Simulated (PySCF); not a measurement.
C₄H₆N₂, SMILES N#C/C(=N/C)C.

Coordinates come from a PBE0-D3(BJ)/def2-SVP optimisation. The geometry has at least one imaginary mode, so it is a saddle point at that level. The structure was generated by enumeration; whether it is a known compound was not checked.

Two levels are set side by side: PBE/def2-TZVP (PySCF) and ωB97X/def2-TZVP (PySCF). Same geometry, gas phase. Differences are taken from unrounded values.

```tsv
quantity	ωB97X	PBE	PBE minus ωB97X
orbital gap (eV)	10.88	3.65	-7.24
highest occupied level (eV)	-10.52	-6.46	4.06
lowest empty level (eV)	0.37	-2.81	-3.18
dipole moment (D)	5.13	4.98	-0.15
mean polarisability (bohr³)	59.3	62.3	3.0
```

PBE's occupied levels lie high since its potential decays too fast outside the molecule; exact exchange lowers them and widens the gap. Loosely held outer electrons make PBE densities more polarisable. Differences between two approximate levels are no errors against the true value.

Rough cost on one machine, each run with all the roots and properties that it gave: ωB97X against PBE within a factor of 2.
